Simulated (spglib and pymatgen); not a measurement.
## NdMg2Ni9 structure problem

Space group R-3m, hexagonal axes (No. 166); a = b = 4.850 Å, c = 23.422 Å, α = β = 90.00°, γ = 120.00°

```csv
atom,site,symmetry,x,y,z
Nd,3a,-3m,0.0000,0.0000,0.0000
Mg,6c,3m,0.0000,0.0000,0.1444
Ni,18h,.m,0.5013,0.0026,0.0848
Ni,6c,3m,0.0000,0.0000,0.3337
Ni,3b,-3m,0.0000,0.0000,0.5000
```

### Question
List the spots of the zero-order Laue zone for the beam along [210].

### Answer
one of each Friedel pair, out to 0.77 1/Å (kinematic intensities, thin crystal, no double diffraction; above 0.5 % of the strongest):

```json
[
 {"hkl": "003", "g (1/Å)": "0.128", "d (Å)": "7.807", "I (%)": "12"},
 {"hkl": "009", "g (1/Å)": "0.384", "d (Å)": "2.602", "I (%)": "13"},
 {"hkl": "1 -2 0", "g (1/Å)": "0.412", "d (Å)": "2.425", "I (%)": "20"},
 {"hkl": "1 -2 3", "g (1/Å)": "0.432", "d (Å)": "2.316", "I (%)": "4.6"},
 {"hkl": "1 -2 -3", "g (1/Å)": "0.432", "d (Å)": "2.316", "I (%)": "4.6"},
 {"hkl": "1 -2 6", "g (1/Å)": "0.485", "d (Å)": "2.060", "I (%)": "55"},
 {"hkl": "1 -2 -6", "g (1/Å)": "0.485", "d (Å)": "2.060", "I (%)": "55"},
 {"hkl": "0 0 12", "g (1/Å)": "0.512", "d (Å)": "1.952", "I (%)": "100"},
 {"hkl": "1 -2 9", "g (1/Å)": "0.564", "d (Å)": "1.774", "I (%)": "4.3"},
 {"hkl": "1 -2 -9", "g (1/Å)": "0.564", "d (Å)": "1.774", "I (%)": "4.3"},
 {"hkl": "0 0 15", "g (1/Å)": "0.640", "d (Å)": "1.561", "I (%)": "3.7"},
 {"hkl": "1 -2 12", "g (1/Å)": "0.658", "d (Å)": "1.520", "I (%)": "4.3"},
 {"hkl": "1 -2 -12", "g (1/Å)": "0.658", "d (Å)": "1.520", "I (%)": "4.3"},
 {"hkl": "1 -2 15", "g (1/Å)": "0.762", "d (Å)": "1.313", "I (%)": "5.3"},
 {"hkl": "1 -2 -15", "g (1/Å)": "0.762", "d (Å)": "1.313", "I (%)": "5.3"},
 {"hkl": "0 0 18", "g (1/Å)": "0.769", "d (Å)": "1.301", "I (%)": "1.3"}
]
```

The structure is the DFT-relaxed one (GGA, GGA+U or r2SCAN) of Materials Project entry mp-568207. By spglib and pymatgen, symprec 0.01 Å.
